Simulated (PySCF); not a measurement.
Gas-phase reaction: C2F4 + 4 Cl2 = 2 F2 + 2 CCl4

Energies from PySCF (xtb for GFN2), thermal terms from the rigid-rotor harmonic-oscillator model, ideal gas at 1 bar. Table values come from the NASA 1993 polynomials. After a fit of one offset per element over all species, the range-separated, M06-2X, PBE0/def2-QZVP and CCSD(T)/def2-TZVPP enthalpies, where run, lie to one side of the table for C2F4 (-34 kJ/mol): a fault of the table's entry, another state or a shared error of the levels is possible; this was not checked at source. † marks an energy on the PBE0/def2-TZVP geometry and frequencies; other levels use their own. MP2 and CCSD(T) freeze the core. All species are closed-shell singlets. MP2 isn't extrapolated to the basis-set limit; its ΔH°(298 K) is 412.7 kJ in def2-SVP and 447.1 kJ in def2-TZVPP. CCSD(T) isn't extrapolated to the basis-set limit; its ΔH°(298 K) is 442.8 kJ in def2-SVP and 477.4 kJ in def2-TZVPP. The harmonic model lacks anharmonicity and excited electronic states, which grow with temperature; levels with a mode under 35 cm⁻¹ are left out. The table's entry may be an old estimate for C2F4 (not checked at source).

| level | ΔH°(298 K), kJ | minus table | ΔG°(600 K), kJ |
|---|---|---|---|
| table | 467.0 | - | 565.2 |
| CCSD(T)/def2-SVP† | 442.8 | -24.2 | 541.0 |
| GFN2-xTB | 491.6 | 24.6 | 584.4 |
| MP2/def2-SVP† | 412.7 | -54.3 | 511.0 |
| PBE/def2-TZVP† | 490.4 | 23.4 | 588.7 |
| PBE0/def2-QZVP† | 531.1 | 64.1 | 629.3 |
| PBE0/def2-SVP† | 481.4 | 14.4 | 579.6 |
| PBE0/def2-TZVP | 517.3 | 50.3 | 615.6 |
| r2SCAN/def2-TZVP† | 485.1 | 18.1 | 583.4 |
